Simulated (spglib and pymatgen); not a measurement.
## Zr2NiS4: a form to analyse

```yaml
crystal:
  lattice:
    - [6.61570, -1.84346, 0.00000]
    - [6.61570, 1.84346, 0.00000]
    - [-3.00713, 0.00000, 5.55164]
  atoms:
    - { symbol: Zr, position: [0.49881, 0.49881, 0.49373] }
    - { symbol: Zr, position: [0.00342, 0.00342, 0.00990] }
    - { symbol: Ni, position: [0.67579, 0.67579, 0.34366] }
    - { symbol: S, position: [0.37384, 0.37384, 0.04051] }
    - { symbol: S, position: [0.87281, 0.87281, 0.53715] }
    - { symbol: S, position: [0.62638, 0.62638, 0.95541] }
    - { symbol: S, position: [0.13142, 0.13142, 0.46880] }
```

**Question.** Give the reciprocal lattice vectors (with 2π) and the volume of the Brillouin zone.

**Answer.** rows in 1/Å:
```
 0.4749  -1.7042   0.2572
 0.4749   1.7042   0.2572
 0.0000   0.0000   1.1318
```

Zone volume 1.832 Å⁻³.

**Question.** How many irreducible k-points remain of a Γ-centred 6×6×4 mesh, with time reversal?

**Answer.** 47 of 144.

Structure: Materials Project mp-1215577, relaxed with DFT. By spglib and pymatgen, symprec 0.01 Å.
